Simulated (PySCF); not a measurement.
Gas-phase reaction: Al(OH)3 + Al2O → 3 AlH + 4 O

Computed with PySCF (xtb for GFN2) and rigid-rotor harmonic-oscillator thermochemistry at 1 bar. S°(298 K) at PBE0/def2-TZVP differs from the NASA 1993 table for Al2O (+6 J/mol/K); whether the harmonic model or the table's entry is off was not settled. † marks an energy on the PBE0/def2-TZVP geometry and frequencies; other levels use their own. CCSD(T) freezes the core. Open shells (unrestricted): O (multiplicity 3, electronic degeneracy 9); the rest are closed-shell singlets. GFN2 has no spin-polarisation term. Spin-orbit splitting is ignored; it lowers the true energy and changes the entropy of O. B3LYP is the form with VWN-RPA correlation. Al(OH)3: computed as isolated molecules; such fragments, hydroxides, amides, oligomers or adducts are transient or little studied in the gas. CCSD(T) isn't extrapolated to the basis-set limit; its ΔH°(298 K) is 2602.6 kJ in def2-SVP and 2768.4 kJ in def2-TZVPP. The harmonic model lacks anharmonicity and excited electronic states, which grow with temperature; levels with a mode under 35 cm⁻¹ are left out. Soft modes under 120 cm⁻¹ make the harmonic entropy rough for Al2O. Warning, large T1 diagnostic: Al2O (CCSD(T)/def2-SVP†).

```csv
level,"ΔE electronic, kJ","ΔH°(298 K), kJ","ΔS°(298 K), J/K","ΔG°(1400 K), kJ"
B3LYP/def2-TZVP†,2848,2778,648,1865
CCSD(T)/def2-SVP†,2673,2603,648,1689
CCSD(T)/def2-TZVPP†,2839,2768,648,1855
GFN2-xTB,4383,4317,650,3403
PBE/def2-TZVP†,2977,2906,648,1993
PBE0/def2-TZVP,2860,2790,648,1877
r2SCAN/def2-TZVP†,2944,2874,648,1961
```
ΔH° is lowest at CCSD(T)/def2-SVP† and highest at GFN2-xTB. No reference value is set beside these.
